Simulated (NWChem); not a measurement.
System meant: C2H8BN; SMILES BN(C)C

The following NWChem deck was run.

```
start job
memory heap 200 mb stack 900 mb global 1100 mb
geometry units angstroms noautoz
  B     -0.000023     1.540214     0.000023
  H     -1.046339     2.122350     0.000306
  H      1.046275     2.122382    -0.000194
  N     -0.000002     0.147183    -0.000090
  C      1.217088    -0.655709    -0.000148
  C     -1.217067    -0.655746     0.000056
  H      1.260070    -1.303242     0.887289
  H      1.258923    -1.304570    -0.886720
  H      2.090923    -0.002128    -0.001613
  H     -1.259974    -1.303422    -0.887285
  H     -1.258939    -1.304466     0.886724
  H     -2.090922    -0.002192     0.001269
end
basis spherical
  * library def2-svp
end
dft
  xc b3lyp
  iterations 4
  mulliken
end
task dft energy
```

End of the output:

```
    Atom       Charge   Shell Charges
 -----------   ------   -------------------------------------------------------
    1 B    5     5.14   1.97  0.53  0.28  1.46  0.72  0.18
    2 H    1     1.05   0.65  0.37  0.03
    3 H    1     1.05   0.65  0.37  0.03
    4 N    7     6.98   1.97  0.72  0.38  2.29  1.57  0.05
    5 C    6     5.96   1.96  0.57  0.29  1.88  1.16  0.10
    6 C    6     5.96   1.96  0.57  0.29  1.88  1.16  0.10
    7 H    1     0.98   0.65  0.27  0.06
    8 H    1     0.98   0.65  0.27  0.06
    9 H    1     0.97   0.64  0.26  0.06
   10 H    1     0.98   0.65  0.27  0.06
   11 H    1     0.98   0.65  0.27  0.06
   12 H    1     0.97   0.64  0.26  0.06

 center of mass
 --------------
 x =   0.00000000 y =   0.00000000 z =   0.08271688

 moments of inertia (a.u.)
 ------------------
         199.095798682130          -0.000000000000           0.000000000000
          -0.000000000000         376.908695216084           0.000000000000
           0.000000000000           0.000000000000         200.465832075707

     Multipole analysis of the density
     ---------------------------------

     L   x y z        total         alpha         beta         nuclear
     -   - - -        -----         -----         ----         -------
     0   0 0 0      0.000000    -16.000000    -16.000000     32.000000

     1   1 0 0      0.000000      0.000000      0.000000      0.000000
     1   0 1 0      0.000000      0.000000      0.000000      0.000000
     1   0 0 1     -0.835306     -0.417653     -0.417653      0.000000

     2   2 0 0    -19.265270    -72.222478    -72.222478    125.179687
     2   1 1 0      0.000000      0.000000      0.000000      0.000000
     2   1 0 1      0.000000      0.000000      0.000000     -0.000000
     2   0 2 0    -20.252243    -15.745385    -15.745385     11.238526
     2   0 1 1     -0.000000     -0.000000     -0.000000     -0.000000
     2   0 0 2    -22.422997    -70.102005    -70.102005    117.781013

 ------------------------------------------------------------------------
 dft energy failed                                                                                  0
 ------------------------------------------------------------------------
 ------------------------------------------------------------------------
  current input line :
    25: task dft energy
 ------------------------------------------------------------------------
 ------------------------------------------------------------------------
 This type of error is most commonly associated with calculations not reaching convergence criteria
 ------------------------------------------------------------------------
 For more information see the NWChem manual at https://nwchemgit.github.io

0:dft energy failed:Received an Error in Communication
```

Task: Find the fault in this run and fix the input.

Result: The run did not converge; its last values are not results. Cause: the SCF was allowed too few iterations. This input runs:
```
start job
memory heap 200 mb stack 900 mb global 1100 mb
geometry units angstroms noautoz
  B     -0.000023     1.540214     0.000023
  H     -1.046339     2.122350     0.000306
  H      1.046275     2.122382    -0.000194
  N     -0.000002     0.147183    -0.000090
  C      1.217088    -0.655709    -0.000148
  C     -1.217067    -0.655746     0.000056
  H      1.260070    -1.303242     0.887289
  H      1.258923    -1.304570    -0.886720
  H      2.090923    -0.002128    -0.001613
  H     -1.259974    -1.303422    -0.887285
  H     -1.258939    -1.304466     0.886724
  H     -2.090922    -0.002192     0.001269
end
basis spherical
  B library def2-svp
  H library def2-svp
  N library def2-svp
  C library def2-svp
end
dft
  xc b3lyp
  iterations 150
  mulliken
end
task dft energy
```
It converges to -160.53897 Ha (B3LYP/def2-SVP).
